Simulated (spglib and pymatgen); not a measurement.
Space group Fm-3m (No. 225); a = 10.8682 Å, b = 10.8682 Å, c = 10.8682 Å, α = 90.00°, β = 90.00°, γ = 90.00°

| atom | site | symmetry | x | y | z |
|---|---|---|---|---|---|
| Cs | 8c | -43m | 0.2500 | 0.2500 | 0.2500 |
| Y | 4b | m-3m | 0.5000 | 0.5000 | 0.5000 |
| Ag | 4a | m-3m | 0.0000 | 0.0000 | 0.0000 |
| Cl | 24e | 4m.m | 0.0000 | 0.0000 | 0.2562 |

Task: Describe the stacking of atomic layers parallel to (111) and the surface mesh of an ideal cut.

Result: Surface mesh 7.685 Å × 7.685 Å, angle 120.0°, area 51.15 Å². The stacking repeats (up to a lateral shift) every 6.275 Å. Layers (atoms within 0.1 Å grouped), per mesh:

```json
[
 {"layer": "1", "height (Å)": "0.00", "atoms": "Ag", "formal charge": "+1", "gap to next (Å)": "1.60"},
 {"layer": "2", "height (Å)": "1.60", "atoms": "Cs Cl3", "formal charge": "-2", "gap to next (Å)": "1.54"},
 {"layer": "3", "height (Å)": "3.14", "atoms": "Y", "formal charge": "+3", "gap to next (Å)": "1.54"},
 {"layer": "4", "height (Å)": "4.68", "atoms": "Cl3 Cs", "formal charge": "-2", "gap to next (Å)": "1.60"}
]
```

With formal charges Cs +1, Y +3, Ag +1, Cl -1: every repeat unit of whole layers carries a dipole, Tasker type III (polar); the ideal cut needs charge compensation.

Coordinates from mp-1112288 of the Materials Project (computed, not measured). Worked out with spglib and pymatgen to 0.01 Å.
